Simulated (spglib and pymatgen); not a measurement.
# In₂Ge₂O₇: one structure

A powder of In2Ge2O7 is cubic.

Simulated powder pattern, Cu Kα, λ = 1.54184 Å (kinematic, ideal powder, no thermal factors, no anomalous dispersion; the 18 strongest lines at most, above 1 %, up to 2θ = 90°):

```tsv
2θ (°)	I/Imax (%)
15.76	3.7
30.44	1.4
31.83	100
36.91	28
40.36	6.9
48.57	2.5
53.19	47
55.84	1.3
63.34	40
66.51	9.0
78.57	6.5
80.76	1.1
87.26	16
```

Task: Index the lines and give the lattice centring and cell parameters.

Result: With 1/d² = (h² + k² + l²)/a², the values of sin²θ stand in the ratios 3 : 11 : 12 : 16 : 19 : 27 : 32 : 35 : 44 : 48 : 64 : 67 : 76. Centring F, a = 9.7405 Å, b = 9.7405 Å, c = 9.7405 Å, α = 90.00°, β = 90.00°, γ = 90.00°. Lines: 15.76° (111), 30.44° (311), 31.83° (222), 36.91° (400), 40.36° (331), 48.57° (511)+(333), 53.19° (440), 55.84° (531), 63.34° (622), 66.51° (444), 78.57° (800), 80.76° (733), 87.26° (662). The structure behind the pattern has space group Fd-3m, origin choice 1 (No. 227); the lines alone need not fix it.

Structure: Materials Project mp-1190319, relaxed with DFT. By spglib and pymatgen, symprec 0.01 Å.
